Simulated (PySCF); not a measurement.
Gas-phase reaction: SnH4 + 2 Cl ⇌ SnH2Cl2 + 2 H

Method: PySCF energies plus ideal-gas RRHO corrections (1 bar). † marks an energy on the PBE0/def2-TZVP geometry and frequencies; other levels use their own. MP2 freezes the core. Open shells (unrestricted): Cl (multiplicity 2), H (multiplicity 2); the rest are closed-shell singlets. Spin-orbit splitting is ignored; it lowers the true energy and changes the entropy of Cl. Sn: scalar-relativistic def2 core potential, no spin-orbit coupling. SnH2Cl2: computed as isolated molecules; such fragments, hydroxides, amides, oligomers or adducts are transient or little studied in the gas. MP2 isn't extrapolated to the basis-set limit.

PBE/def2-TZVP† gives ΔH°(298 K) = -169 kJ.

### Question
What do HF/def2-TZVP†, PBE/def2-SVP, MP2/def2-TZVPP† give?

### Answer
HF/def2-TZVP†: -96 kJ; PBE/def2-SVP: -165 kJ; MP2/def2-TZVPP†: -180 kJ. For scale, ΔH°(298 K) is -169 kJ at this level, -149 kJ at ωB97M-V/def2-TZVP†, and runs from -197 to -22 kJ over the 18 levels computed.
